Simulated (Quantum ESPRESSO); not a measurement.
Field gradients of Cs₂LiSbCl₆ from PBE PAW (JTH datasets; density from pw.x of a modified build of Quantum ESPRESSO, gradients reconstructed from it by a script). The input of pw.x:

```
&CONTROL
  calculation = 'scf'
  prefix = 'x'
  pseudo_dir = './pseudo'
  outdir = './out'
  tprnfor = .true.
/
&SYSTEM
  ibrav = 0
  nat = 10
  ntyp = 4
  ecutwfc = 50
  ecutrho = 200
  occupations = 'fixed'
  nbnd = 43
/
&ELECTRONS
  conv_thr = 1e-11
/
ATOMIC_SPECIES
Cs 132.905 Cs.GGA_PBE-JTH.UPF
Li 6.940 Li.GGA_PBE-JTH.UPF
Sb 121.760 Sb.GGA_PBE-JTH.UPF
Cl 35.450 Cl.GGA_PBE-JTH.UPF
CELL_PARAMETERS angstrom
    0.000000000000     5.332215000000     5.332215000000
    5.332215000000     0.000000000000     5.332215000000
    5.332215000000     5.332215000000     0.000000000000
ATOMIC_POSITIONS crystal
Cs     0.750000000000     0.750000000000     0.750000000000
Cs     0.250000000000     0.250000000000     0.250000000000
Li     0.500000000000     0.500000000000     0.500000000000
Sb     0.000000000000     0.000000000000     0.000000000000
Cl     0.749190000000     0.250810000000     0.250810000000
Cl     0.250810000000     0.749190000000     0.749190000000
Cl     0.250810000000     0.749190000000     0.250810000000
Cl     0.749190000000     0.250810000000     0.749190000000
Cl     0.250810000000     0.250810000000     0.749190000000
Cl     0.749190000000     0.749190000000     0.250810000000
K_POINTS automatic
4 4 4 0 0 0
```
The geometry is a computed Materials Project entry, not a measured one. It is Cs2LiSbCl6 in Fm-3m; whether this form has been observed was not checked. Stability against distortions was not tested.

Vzz is the sum of three terms, each taken along its main axis: the smooth valence density, the ions (nucleus and frozen core) with the augmentation charges of all other spheres, and the all-electron minus smooth density in the atom's own sphere. The split hangs on the datasets.  Cores are frozen. Against all-electron runs on small test molecules, this scheme's |Vzz| missed by −3 to −9 % on Cl.

```json
[
 {"site": "Cl (atoms 5, 6, 7, 8, 9, 10)", "smooth valence density": "-0.018", "ions and other spheres": "0.109", "own sphere": "(withheld)", "Vzz (a.u.)": "(withheld)"}
]
```

**Question.** Some entries are withheld; supply them.

**Answer.** 
- Cl (atoms 5, 6, 7, 8, 9, 10), own sphere: 1.108
- Cl (atoms 5, 6, 7, 8, 9, 10), Vzz (a.u.): 1.198
